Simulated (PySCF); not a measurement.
Gas-phase reaction: InF + 2 ClF ⇌ InF₃ + 2 Cl

Computed with PySCF and rigid-rotor harmonic-oscillator thermochemistry at 1 bar. † marks an energy on the PBE0/def2-TZVP geometry and frequencies. CCSD(T) freezes the core. Open shells (unrestricted): Cl (multiplicity 2); the rest are closed-shell singlets. Spin-orbit splitting is ignored; it lowers the true energy and changes the entropy of Cl. In: scalar-relativistic def2 core potential, no spin-orbit coupling. CCSD(T) isn't extrapolated to the basis-set limit.

```
level                ΔH°(298 K), kJ
-------------------  --------------
CCSD(T)/def2-TZVPP†            -184
HF/def2-TZVP†                     …
M06-2X/def2-TZVP†              -168
PBE/def2-TZVP†                    …
PBE0/def2-SVP†                    …
ωB97M-V/def2-TZVP†             -149
ωB97X-V/def2-TZVP†             -169
```

What belongs in the gaps?


- HF/def2-TZVP†, ΔH°(298 K), kJ: -352
- PBE/def2-TZVP†, ΔH°(298 K), kJ: -98
- PBE0/def2-SVP†, ΔH°(298 K), kJ: -170
